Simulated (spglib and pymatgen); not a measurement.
This cell was written in a non-standard basis with a shifted origin.

```cif
data_Al6Fe6Zr
_chemical_formula_sum 'Al6 Fe6 Zr1'
_space_group_name_H-M_alt 'P 1'
_space_group_IT_number 1
_cell_length_a 9.81544
_cell_length_b 6.49563
_cell_length_c 9.52132
_cell_angle_alpha 28.584
_cell_angle_beta 140.780
_cell_angle_gamma 139.073
loop_
_space_group_symop_operation_xyz
  'x, y, z'
loop_
_atom_site_label
_atom_site_type_symbol
_atom_site_fract_x
_atom_site_fract_y
_atom_site_fract_z
_atom_site_occupancy
Al1 Al 0.68577 0.85688 0.91259 1
Al2 Al 0.01535 0.52730 0.24217 1
Al3 Al 0.53675 0.06447 0.07738 1
Al4 Al 0.00636 0.50369 0.57738 1
Al5 Al 0.16437 0.31971 0.07738 1
Al6 Al 0.69476 0.88049 0.57738 1
Fe1 Fe 0.35056 0.69209 0.57738 1
Fe2 Fe 0.85056 0.69209 0.57738 1
Fe3 Fe 0.11075 0.93190 0.83757 1
Fe4 Fe 0.85056 0.19209 0.07738 1
Fe5 Fe 0.35056 0.19209 0.07738 1
Fe6 Fe 0.59037 0.45228 0.31719 1
Zr1 Zr 0.35056 0.19209 0.57738 1
```

Q: Find the space group, the conventional cell and the occupied Wyckoff positions.

A: Orthorhombic, point group mmm, Pearson symbol oI26; the primitive cell holds 13 atoms. Sites, in one of the equivalent choices of origin:

Space group Immm (No. 71); a = 4.923 Å, b = 8.492 Å, c = 8.511 Å, α = β = γ = 90.00°

| atom | site | symmetry | x | y | z |
|---|---|---|---|---|---|
| Zr | 2a | mmm | 0.0000 | 0.0000 | 0.0000 |
| Al | 4i | mm2 | 0.0000 | 0.0000 | 0.3442 |
| Al | 4g | m2m | 0.0000 | 0.3352 | 0.0000 |
| Al | 4j | mm2 | 0.5000 | 0.0000 | 0.1862 |
| Fe | 8k | -1 | 0.2500 | 0.2500 | 0.2500 |
| Fe | 4h | m2m | 0.5000 | 0.2398 | 0.0000 |

The structure is the DFT-relaxed one (GGA, GGA+U or r2SCAN) of Materials Project entry mp-1215723. Worked out with spglib and pymatgen to 0.01 Å.
